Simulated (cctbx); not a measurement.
## Lattice, Laue class and space group of a new crystal

Cell: a = 5.2960 Å, b = 7.6070 Å, c = 5.4500 Å, α = 90.00°, β = 90.00°, γ = 90.00°. Expected content of the cell: Cd4 Ni4 O12.

Simulated single-crystal data (cctbx): Cu Kα, λ = 1.54184 Å, to d = 0.83 Å, 80 % of the full sphere, strongest reflection 70000 counts, noise from counting, a 6 % proportional error and a noise floor of 8 counts (s.d.); no absorption.

A first pass over the reflections prints:

```text
1318 reflections to d = 0.830 A
centring   violations  <I/sigma> of those
    A        334 of   644      7.1
    B        183 of   651      2.8
    C        411 of   649      8.1
    I        277 of   633      5.2
    R        516 of   873      7.8
    F        464 of   972      6.0
Laue class    unique    Rint  (classes that these axes allow; Friedel mates merged)
P -1              785   0.037
P 1 2/m 1         441   0.044
P 1 1 2/m         454   0.041
P 2/m 1 1         452   0.042
P m m m           271   0.046
space group    extra absences  I>4sigma  <I/sigma>
P 2 2 2                 0          0         -  acentric
P 2 2 21                5          0      -0.0  acentric
P 21 2 2                5          0      -0.7  acentric
P 2 21 2                7          0       0.8  acentric
P 21 21 2              12          0       0.2  acentric
P 2 21 21              12          0       0.5  acentric
P 21 2 21              10          0      -0.3  acentric
P 21 21 21             17          0       0.1  acentric
P m m 2                 0          0         -  acentric
P 2 m m                 0          0         -  acentric
P m 2 m                 0          0         -  acentric
P 21 m a               81          0      -0.0  acentric
P m 2 a                81          0      -0.0  acentric
P n m 21               78          0       0.2  acentric
P n 21 m               78          0       0.2  acentric
P n 21 a              159          0       0.1  acentric
P m m m                 0          0         -  centric
P m m a                81          0      -0.0  centric
P n m m :1             78          0       0.2  centric
P n m m :2             78          0       0.2  centric
P n m a               159          0       0.1  centric
Wilson B = 0.75 A^2   <|E^2-1|> = 1.213 (0.968 centric, 0.736 acentric)   E^2>4: 8.3 %
shell (A)         n   <I/sigma>
 7.61 - 1.66     45     12.8
 1.66 - 1.32     31     14.0
 1.32 - 1.15     36     16.0
 1.15 - 1.05     33     15.1
 1.05 - 0.97     33     15.1
 0.97 - 0.91     30     15.4
 0.91 - 0.87     33     18.7
 0.87 - 0.83     30     16.6
```

Q: Read the symmetry from these tables.

Every centring test has many violations, so the lattice is primitive.

Rint stays low (0.037 to 0.046) up to P m m m, the highest class in these axes.

21 settings pass the absence test. The most absences obeyed, 159, belong to P n 21 a and P n m a, which absences can't tell apart.

⟨|E²−1|⟩ = 1.213 is above even the centric ideal, a mark of pseudo-translation (a class of systematically weak reflections). The Wilson B of 0.75 Å² means U ≈ 0.0095 Å².

The true group is Pnma (no. 62), Laue class mmm, centrosymmetric. The tables only narrow the choice to the tied entries; cell content, site symmetry and trial solutions must settle it.

The model is made up (kin elements in a known structure type, no relaxation), so it says nothing on whether the phase exists.

Run time: 0.36 s on 1 thread of Arm Neoverse V2, shared host (cctbx, space-group search, CdNiO3).

[Logs are printed without paths, hosts, clocks, repeated set-up lines and the standing remarks that a program may print on its own settings, such as how far it seeks lower states.]
